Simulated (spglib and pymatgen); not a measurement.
Cs₂TlAsF₆ in Fm-3m

Space group Fm-3m (No. 225); a = b = c = 9.581 Å, α = β = γ = 90.00°

```tsv
atom	site	symmetry	x	y	z
Cs	8c	-43m	0.2500	0.2500	0.2500
Tl	4b	m-3m	0.5000	0.5000	0.5000
As	4a	m-3m	0.0000	0.0000	0.0000
F	24e	4m.m	0.0000	0.0000	0.2170
```

Q: Expand the sites to the full conventional cell.

A: 40 atoms, in fractional coordinates:

```tsv
atom	x	y	z
Cs	0.2500	0.2500	0.2500
Cs	0.2500	0.2500	0.7500
Cs	0.2500	0.7500	0.2500
Cs	0.2500	0.7500	0.7500
Cs	0.7500	0.2500	0.2500
Cs	0.7500	0.2500	0.7500
Cs	0.7500	0.7500	0.2500
Cs	0.7500	0.7500	0.7500
Tl	0.0000	0.0000	0.5000
Tl	0.0000	0.5000	0.0000
Tl	0.5000	0.0000	0.0000
Tl	0.5000	0.5000	0.5000
As	0.0000	0.0000	0.0000
As	0.0000	0.5000	0.5000
As	0.5000	0.0000	0.5000
As	0.5000	0.5000	0.0000
F	0.0000	0.0000	0.2170
F	0.0000	0.0000	0.7830
F	0.0000	0.2170	0.0000
F	0.0000	0.2830	0.5000
F	0.0000	0.5000	0.2830
F	0.0000	0.5000	0.7170
F	0.0000	0.7170	0.5000
F	0.0000	0.7830	0.0000
F	0.2170	0.0000	0.0000
F	0.2170	0.5000	0.5000
F	0.2830	0.0000	0.5000
F	0.2830	0.5000	0.0000
F	0.5000	0.0000	0.2830
F	0.5000	0.0000	0.7170
F	0.5000	0.2170	0.5000
F	0.5000	0.2830	0.0000
F	0.5000	0.5000	0.2170
F	0.5000	0.5000	0.7830
F	0.5000	0.7170	0.0000
F	0.5000	0.7830	0.5000
F	0.7170	0.0000	0.5000
F	0.7170	0.5000	0.0000
F	0.7830	0.0000	0.0000
F	0.7830	0.5000	0.5000
```

Structure: Materials Project mp-1112503, relaxed with DFT. Analysis: spglib and pymatgen, 0.01 Å.
